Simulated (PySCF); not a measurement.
Gas-phase reaction: InH + NH2 + 3 Cl ⇌ InCl3.NH3

Method: PySCF energies plus ideal-gas RRHO corrections (1 bar). † marks an energy on the PBE0/def2-TZVP geometry and frequencies. MP2 freezes the core. Open shells (unrestricted): NH2 (multiplicity 2), Cl (multiplicity 2, electronic degeneracy 6); the rest are closed-shell singlets. Spin-orbit splitting is ignored; it lowers the true energy and changes the entropy of Cl. In: scalar-relativistic def2 core potential, no spin-orbit coupling. Adducts (InCl3.NH3) have no counterpoise correction, and HF, PBE, BLYP, B3LYP and PBE0 lack dispersion. InH, InCl3.NH3: computed as isolated molecules; such fragments, hydroxides, amides, oligomers or adducts are transient or little studied in the gas. MP2 isn't extrapolated to the basis-set limit; its ΔH°(298 K) is -1296.7 kJ in def2-SVP and -1338.7 kJ in def2-TZVPP. The harmonic model lacks anharmonicity and excited electronic states, which grow with temperature; levels with a mode under 35 cm⁻¹ are left out. Soft modes under 120 cm⁻¹ make the harmonic entropy rough for InCl3.NH3.

ΔH° and ΔS° at 298 K: BLYP/def2-TZVP† -1172 kJ, -499 J/K; M06-2X/def2-TZVP† -1335 kJ, -499 J/K; MP2/def2-SVP† -1297 kJ, -499 J/K; MP2/def2-TZVPP† -1339 kJ, -499 J/K.

**Question.** With the heat capacities included, give log10 K (1 bar) at 500, 1000, 1600, 1800, 2000 K from BLYP/def2-TZVP†, M06-2X/def2-TZVP†, MP2/def2-SVP†, MP2/def2-TZVPP†.

**Answer.** 
```csv
T (K),BLYP/def2-TZVP†,M06-2X/def2-TZVP†,MP2/def2-SVP†,MP2/def2-TZVPP†
500,96.3,113.4,109.4,113.8
1000,35.2,43.8,41.7,43.9
1600,12.4,17.8,16.5,17.9
1800,8.2,13.0,11.9,13.1
2000,4.9,9.2,8.2,9.2
```
